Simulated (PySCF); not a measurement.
Gas-phase reaction: GaH₃ + 2 Cl ⇌ GaHCl₂ + H₂

Energies from PySCF (xtb for GFN2), thermal terms from the rigid-rotor harmonic-oscillator model, ideal gas at 1 bar. † marks an energy on the PBE0/def2-TZVP geometry and frequencies; other levels use their own. CCSD(T) freezes the core. Open shells (unrestricted): Cl (multiplicity 2); the rest are closed-shell singlets. GFN2 has no spin-polarisation term. Spin-orbit splitting is ignored; it lowers the true energy and changes the entropy of Cl. B3LYP is the form with VWN-RPA correlation. Ga: all electrons, no relativistic terms. GaH₃, GaHCl₂: computed as isolated molecules; such fragments, hydroxides, amides, oligomers or adducts are transient or little studied in the gas. CCSD(T) isn't extrapolated to the basis-set limit.

```csv
level,"ΔH°(298 K), kJ"
B3LYP/def2-TZVP†,…
CCSD(T)/def2-SVP†,-599
GFN2-xTB,-698
HF/def2-TZVP†,…
M06-2X/def2-TZVP†,…
PBE0/def2-SVP†,-639
```

Problem. Complete the blanks.

Solution. 
- B3LYP/def2-TZVP†, ΔH°(298 K), kJ: -620
- HF/def2-TZVP†, ΔH°(298 K), kJ: -497
- M06-2X/def2-TZVP†, ΔH°(298 K), kJ: -678
